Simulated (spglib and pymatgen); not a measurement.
```cif
data_Al4Cl16Eu2
_chemical_formula_sum 'Eu2 Al4 Cl16'
_space_group_name_H-M_alt 'P2/c'
_space_group_IT_number 13
_space_group_name_Hall '-P 2yc'
_cell_length_a 7.26332
_cell_length_b 7.00547
_cell_length_c 12.61544
_cell_angle_alpha 90.000
_cell_angle_beta 94.629
_cell_angle_gamma 90.000
loop_
_atom_site_label
_atom_site_type_symbol
_atom_site_symmetry_multiplicity
_atom_site_Wyckoff_symbol
_atom_site_fract_x
_atom_site_fract_y
_atom_site_fract_z
_atom_site_occupancy
Eu1 Eu 2 f 0.50000 0.15538 0.75000 1
Al1 Al 4 g 0.31915 0.26246 0.07778 1
Cl1 Cl 4 g 0.60246 0.18054 0.11179 1
Cl2 Cl 4 g 0.25395 0.69491 0.41047 1
Cl3 Cl 4 g 0.16440 0.02895 0.13657 1
Cl4 Cl 4 g 0.25808 0.52551 0.15426 1
```

Q: Do the factor-group analysis of the Γ-point phonons.

A: Point group 2/m, 22 atoms in the primitive cell, 66 modes. Γ = 16Ag + 17Bg + 16Au + 17Bu. Acoustic: Au + 2Bu. IR active: 15Au + 15Bu. Raman active: 16Ag + 17Bg. Silent: none. (Labels as in phonopy's character tables, standard setting.)

Structure: Materials Project mp-30022, relaxed with DFT. (spglib and pymatgen; tolerance 0.01 Å.)
